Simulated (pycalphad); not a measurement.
Computed with pycalphad from the COST 507 light-alloy database (1999), at 1 atm. The data set is of 1999 and partly superseded. Phase fractions are per mole of atoms.

Question: Give the equilibrium state of Mg-0.2432Al-7.669Cu (wt.%) at 337 °C.

Answer: hcp, fraction 0.912, with 0.03 Al, 0.02 Cu wt.%; CUMG2, fraction 0.078, with no Al, 56.7 Cu wt.%; LAVES_C15, fraction 0.010, with 12.7 Al, 68.4 Cu wt.%.

Question: Give the equilibrium state of Mg-0.2432Al-7.669Cu (wt.%) at 497 °C.

Answer: hcp, fraction 0.801, with 0.08 Al, 0.12 Cu wt.%; liquid, fraction 0.199, with 0.78 Al, 32.0 Cu wt.%.

Database names, with the compositions (at.%) that they take in these runs: CUMG2: Mg 67 Cu 33; LAVES_C15: Cu 45-47 Mg 33 Al 19-22. An entry "none" or "no" means that the model of the phase leaves that element out.
